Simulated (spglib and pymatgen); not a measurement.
An unreduced description of a crystal follows.

```
Pr(CrB3)2
1.0
   -2.05167     5.05273     1.01086
   -1.16456    -0.09161     2.88439
    5.50794     0.33910     0.55584
B Cr Pr
6 2 1
Direct
  0.03914   0.77831   0.52012
  0.61010   0.58054   0.69554
  0.43468   0.38277   0.12458
  0.33334   0.58054   0.41878
  0.50876   0.77831   0.98974
  0.90430   0.38277   0.59420
  0.62560   0.92666   0.40328
  0.31784   0.23442   0.71104
  0.97172   0.08054   0.05716
```

Reduce this cell to its standard setting and name the space group.

Orthorhombic, point group mmm, Pearson symbol oI18; the primitive cell holds 9 atoms. Sites, in one of the equivalent choices of origin:

Space group Immm (No. 71); a = 3.1120 Å, b = 6.5933 Å, c = 8.3599 Å, α = 90.00°, β = 90.00°, γ = 90.00°

```csv
atom,site,symmetry,x,y,z
Pr,2d,mmm,0.0000,0.5000,0.0000
Cr,4i,mm2,0.0000,0.0000,0.1539
B,4h,m2m,0.5000,0.1384,0.0000
B,8l,m..,0.0000,0.2652,0.3022
```

Structure: Materials Project mp-1095025, relaxed with DFT. By spglib and pymatgen, symprec 0.01 Å.
